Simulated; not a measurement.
Potential energy curve for Be2, singlet.

RMP2 = unnamed code with MP2 on RHF/cc-pVTZ, frozen core; RCCSD(T) = CCSD(T) on RHF/cc-pVTZ, frozen core run with an electronic-structure code; MRCISD+Q = FIC MRCISD+Q on CASSCF(4,8)/cc-pVTZ, frozen core run with an electronic-structure code; NEVPT2 = SC NEVPT2 on CASSCF(4,8)/cc-pVTZ, frozen core run with an electronic-structure code; NEVPT4(SD) = FIC NEVPT4(SD) on CASSCF(4,8)/cc-pVTZ, frozen core; RCCSDT = unnamed code with CCSDT on RHF/cc-pVTZ, frozen core; RCCSDT(Q) = unnamed code with CCSDT(Q) on RHF/cc-pVTZ, frozen core; RKS-CAM-B3LYP = restricted CAM-B3LYP/cc-pVTZ; UKS-CAM-B3LYP = unrestricted CAM-B3LYP/cc-pVTZ run with an electronic-structure code; RKS-B3LYP = restricted B3LYP/cc-pVTZ; UKS-B3LYP = unrestricted B3LYP/cc-pVTZ run with an electronic-structure code; RKS-PBE = restricted PBE/cc-pVTZ; UKS-PBE = unrestricted PBE/cc-pVTZ run with an electronic-structure code; FCI = full CI/cc-pVTZ, frozen core run with an electronic-structure code.

All curves are set to zero at 2.52 Å and compared with full CI in the same basis at 2.52, 2.62, 2.65, 2.77, 2.90, 3.09, 3.43, 3.72, 4.15, 4.48, 5.06, 5.46, 6.24, 6.77, 7.47 Å.

**Question.** Which method stays most parallel to full CI over these points, and which least?

**Answer.** RCCSDT(Q) has the smallest spread and UKS-PBE the largest. In order (kcal/mol): RCCSDT(Q) 0.06, RCCSDT 0.21, MRCISD+Q 0.38, NEVPT4(SD) 0.58, RCCSD(T) 0.69, UKS-CAM-B3LYP 0.73, RKS-CAM-B3LYP 0.79, RMP2 1.36, NEVPT2 2.04, RKS-B3LYP 2.65, UKS-B3LYP 2.79, RKS-PBE 7.83, UKS-PBE 7.84.

Errors against full CI at some of the points (kcal/mol):

```json
[
 {"method": "RCCSDT(Q)", "3.09 Å": "0.0", "3.72 Å": "0.0", "5.06 Å": "-0.1", "6.24 Å": "-0.1", "7.47 Å": "-0.1"},
 {"method": "RCCSDT", "3.09 Å": "-0.1", "3.72 Å": "-0.2", "5.06 Å": "-0.2", "6.24 Å": "-0.2", "7.47 Å": "-0.2"},
 {"method": "MRCISD+Q", "3.09 Å": "0.0", "3.72 Å": "-0.2", "5.06 Å": "-0.3", "6.24 Å": "-0.3", "7.47 Å": "-0.3"},
 {"method": "NEVPT4(SD)", "3.09 Å": "-0.2", "3.72 Å": "-0.4", "5.06 Å": "-0.6", "6.24 Å": "-0.6", "7.47 Å": "-0.6"},
 {"method": "RCCSD(T)", "3.09 Å": "-0.3", "3.72 Å": "-0.6", "5.06 Å": "-0.7", "6.24 Å": "-0.7", "7.47 Å": "-0.7"},
 {"method": "UKS-CAM-B3LYP", "3.09 Å": "0.6", "3.72 Å": "0.7", "5.06 Å": "0.7", "6.24 Å": "0.5", "7.47 Å": "0.5"},
 {"method": "RKS-CAM-B3LYP", "3.09 Å": "-0.7", "3.72 Å": "-0.6", "5.06 Å": "-0.6", "6.24 Å": "-0.7", "7.47 Å": "-0.8"},
 {"method": "RMP2", "3.09 Å": "-1.2", "3.72 Å": "-1.4", "5.06 Å": "-1.3", "6.24 Å": "-1.3", "7.47 Å": "-1.3"},
 {"method": "NEVPT2", "3.09 Å": "-1.0", "3.72 Å": "-1.6", "5.06 Å": "-2.0", "6.24 Å": "-2.0", "7.47 Å": "-2.0"},
 {"method": "RKS-B3LYP", "3.09 Å": "1.1", "3.72 Å": "2.3", "5.06 Å": "2.6", "6.24 Å": "2.5", "7.47 Å": "2.4"},
 {"method": "UKS-B3LYP", "3.09 Å": "1.3", "3.72 Å": "2.4", "5.06 Å": "2.8", "6.24 Å": "2.6", "7.47 Å": "2.5"},
 {"method": "RKS-PBE", "3.09 Å": "3.1", "3.72 Å": "6.1", "5.06 Å": "7.7", "6.24 Å": "7.8", "7.47 Å": "7.8"},
 {"method": "UKS-PBE", "3.09 Å": "3.1", "3.72 Å": "6.1", "5.06 Å": "7.7", "6.24 Å": "7.8", "7.47 Å": "7.8"}
]
```

The unrestricted determinant behind UKS-CAM-B3LYP is spin-contaminated at 1.90 to 2.77 Å (<S²> up to 0.8, against 0.00 for a pure singlet). The unrestricted determinant behind UKS-B3LYP is spin-contaminated at 1.90 to 2.62 Å (<S²> up to 0.7, against 0.00 for a pure singlet). The unrestricted determinant behind UKS-PBE is spin-contaminated at 1.90 to 2.52 Å (<S²> up to 0.7, against 0.00 for a pure singlet). Also computed but left out beside FCI, since their determinant holds another spin at the minimum (<S²> over 0.7 above the pure value): UHF, UMP2, UCCSDT, UCCSDT(Q), UHF/LANL2DZ, UMP2/6-31G*.
